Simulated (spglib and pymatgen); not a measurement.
An unreduced description of a crystal follows.

```cif
data_K10Te6
_chemical_formula_sum 'K10 Te6'
_space_group_name_H-M_alt 'P 1'
_space_group_IT_number 1
_cell_length_a 10.25427
_cell_length_b 6.43248
_cell_length_c 13.76997
_cell_angle_alpha 90.000
_cell_angle_beta 47.823
_cell_angle_gamma 108.279
loop_
_space_group_symop_operation_xyz
  'x, y, z'
loop_
_atom_site_label
_atom_site_type_symbol
_atom_site_fract_x
_atom_site_fract_y
_atom_site_fract_z
_atom_site_occupancy
K1 K 0.38662 0.28585 0.73632 1
K2 K 0.83540 0.26024 0.92059 1
K3 K 0.65272 0.41890 0.28754 1
K4 K 0.01808 0.60158 0.55364 1
K5 K 0.39768 0.79138 0.55126 1
K6 K 0.01178 0.09843 0.11354 1
K7 K 0.28418 0.73463 0.10486 1
K8 K 0.83540 0.76024 0.92059 1
K9 K 0.27312 0.22910 0.28992 1
K10 K 0.65902 0.92205 0.72764 1
Te1 Te 0.83540 0.73054 0.42059 1
Te2 Te 0.83540 0.28994 0.42059 1
Te3 Te 0.14774 0.66641 0.91950 1
Te4 Te 0.52306 0.35407 0.92168 1
Te5 Te 0.52524 0.85516 0.23184 1
Te6 Te 0.14556 0.16532 0.60934 1
```

### Question
Find the space group, the conventional cell and the occupied Wyckoff positions.

### Answer
Tetragonal, point group 4/m, Pearson symbol tI32; the primitive cell holds 16 atoms. Sites, in one of the equivalent choices of origin:

Space group I4/m (No. 87); a = 13.770 Å, b = 13.770 Å, c = 6.432 Å, α = 90.00°, β = 90.00°, γ = 90.00°

```json
[
 {"atom": "K", "site": "4d", "symmetry": "-4..", "x": "0.0000", "y": "0.5000", "z": "0.2500"},
 {"atom": "K", "site": "8h", "symmetry": "m..", "x": "0.2811", "y": "0.4118", "z": "0.0000"},
 {"atom": "K", "site": "8h", "symmetry": "m..", "x": "0.0913", "y": "0.2244", "z": "0.0000"},
 {"atom": "Te", "site": "8h", "symmetry": "m..", "x": "0.3449", "y": "0.1562", "z": "0.0000"},
 {"atom": "Te", "site": "4e", "symmetry": "4..", "x": "0.0000", "y": "0.0000", "z": "0.2203"}
]
```

Structure: Materials Project mp-644, relaxed with DFT. Worked out with spglib and pymatgen to 0.01 Å.
